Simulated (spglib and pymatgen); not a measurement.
Ba2CoF6 structure problem

Ba$_{2}$CoF$_{6}$: tetragonal, a = 4.1153 Å, b = 4.1153 Å, c = 17.0148 Å, α = 90.00°, β = 90.00°, γ = 90.00°.

Compute d for (-2 -1 3) and (3 -2 1) and their interplanar angle.

d(-2 -1 3) = 1.751 Å, d(3 -2 1) = 1.139 Å, angle between normals 116.8°; both lie in the zone [5 11 7].

Compute d for (232) and (-1 3 -1) and their interplanar angle.

d(232) = 1.131 Å, d(-1 3 -1) = 1.298 Å, angle between normals 53.4°; both lie in the zone [-1 0 1].

Give the spacings of the planes (-2 1 2) and (2 3 -1) and the angle between them.

d(-2 1 2) = 1.799 Å, d(2 3 -1) = 1.139 Å, angle between normals 97.8°; both lie in the zone [-7 2 -8].

Structure: Materials Project mp-555162, relaxed with DFT. Worked out with spglib and pymatgen to 0.01 Å.
